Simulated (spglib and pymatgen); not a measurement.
**Nb2Bi2PbO9 in I4/mmm**

```cif
data_Bi4Nb4O18Pb2
_chemical_formula_sum 'Nb4 Bi4 Pb2 O18'
_space_group_name_H-M_alt 'I4/mmm'
_space_group_IT_number 139
_space_group_name_Hall '-I 4 2'
_cell_length_a 3.96486
_cell_length_b 3.96486
_cell_length_c 25.11943
_cell_angle_alpha 90.000
_cell_angle_beta 90.000
_cell_angle_gamma 90.000
loop_
_atom_site_label
_atom_site_type_symbol
_atom_site_symmetry_multiplicity
_atom_site_Wyckoff_symbol
_atom_site_fract_x
_atom_site_fract_y
_atom_site_fract_z
_atom_site_occupancy
Nb1 Nb 4 e 0.00000 0.00000 0.41227 1
Bi1 Bi 4 e 0.00000 0.00000 0.20112 1
Pb1 Pb 2 a 0.00000 0.00000 0.00000 1
O1 O 8 g 0.00000 0.50000 0.07987 1
O2 O 4 d 0.00000 0.50000 0.25000 1
O3 O 2 b 0.00000 0.00000 0.50000 1
O4 O 4 e 0.00000 0.00000 0.33662 1
```

**Question.** How many optical modes are there at Γ, of which symmetry, and which show in IR and Raman spectra?

**Answer.** Point group 4/mmm, 14 atoms in the primitive cell, 42 modes. Γ = 4A1g + 2B1g + 6Eg + 7A2u + B2u + 8Eu. Acoustic: A2u + Eu. IR active: 6A2u + 7Eu. Raman active: 4A1g + 2B1g + 6Eg. Silent: B2u. (Labels as in phonopy's character tables, standard setting.)

The structure is the DFT-relaxed one (GGA, GGA+U or r2SCAN) of Materials Project entry mp-23101. Worked out with spglib and pymatgen to 0.01 Å.
